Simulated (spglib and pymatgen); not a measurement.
**PrCuSb₂ in P4/nmm**

Space group P4/nmm, origin choice 1 (No. 129); a = 4.3712 Å, b = 4.3712 Å, c = 10.2460 Å, α = 90.00°, β = 90.00°, γ = 90.00°

| atom | site | symmetry | x | y | z |
|---|---|---|---|---|---|
| Pr | 2c | 4mm | 0.5000 | 0.0000 | 0.2512 |
| Cu | 2a | -4m2 | 0.0000 | 0.0000 | 0.0000 |
| Sb | 2c | 4mm | 0.0000 | 0.5000 | 0.1466 |
| Sb | 2b | -4m2 | 0.5000 | 0.5000 | 0.5000 |

Task: List all atoms of the conventional cell.

Result: 8 atoms, in fractional coordinates:

```tsv
atom	x	y	z
Pr	0.0000	0.5000	0.7488
Pr	0.5000	0.0000	0.2512
Cu	0.0000	0.0000	0.0000
Cu	0.5000	0.5000	0.0000
Sb	0.0000	0.5000	0.1466
Sb	0.5000	0.0000	0.8534
Sb	0.0000	0.0000	0.5000
Sb	0.5000	0.5000	0.5000
```

The structure is the DFT-relaxed one (GGA, GGA+U or r2SCAN) of Materials Project entry mp-19848. Worked out with spglib and pymatgen to 0.01 Å.
